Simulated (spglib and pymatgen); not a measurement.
An unreduced description of a crystal follows.

```cif
data_CB2Rh2Sm
_chemical_formula_sum 'B2 C1 Rh2 Sm1'
_space_group_name_H-M_alt 'P 1'
_space_group_IT_number 1
_cell_length_a 7.96809
_cell_length_b 5.81412
_cell_length_c 5.81412
_cell_angle_alpha 141.302
_cell_angle_beta 152.858
_cell_angle_gamma 43.141
loop_
_space_group_symop_operation_xyz
  'x, y, z'
loop_
_atom_site_label
_atom_site_type_symbol
_atom_site_fract_x
_atom_site_fract_y
_atom_site_fract_z
_atom_site_occupancy
B1 B 0.36957 0.47178 0.01704 1
B2 B 0.66107 0.18028 0.60004 1
C1 C 0.51532 0.32603 0.30854 1
Rh1 Rh 0.26532 0.07603 0.30854 1
Rh2 Rh 0.76532 0.57603 0.30854 1
Sm1 Sm 0.01532 0.82603 0.30854 1
```

Determine the space group and list the independent atoms.

Tetragonal, point group 4/mmm, Pearson symbol tI12; the primitive cell holds 6 atoms. Sites, in one of the equivalent choices of origin:

Space group I4/mmm (No. 139); a = b = 3.8527 Å, c = 10.2728 Å, α = β = γ = 90.00°

| atom | site | symmetry | x | y | z |
|---|---|---|---|---|---|
| Sm | 2a | 4/mmm | 0.0000 | 0.0000 | 0.0000 |
| B | 4e | 4mm | 0.0000 | 0.0000 | 0.3542 |
| Rh | 4d | -4m2 | 0.0000 | 0.5000 | 0.2500 |
| C | 2b | 4/mmm | 0.0000 | 0.0000 | 0.5000 |

Coordinates from mp-567077 of the Materials Project (computed, not measured). Worked out with spglib and pymatgen to 0.01 Å.
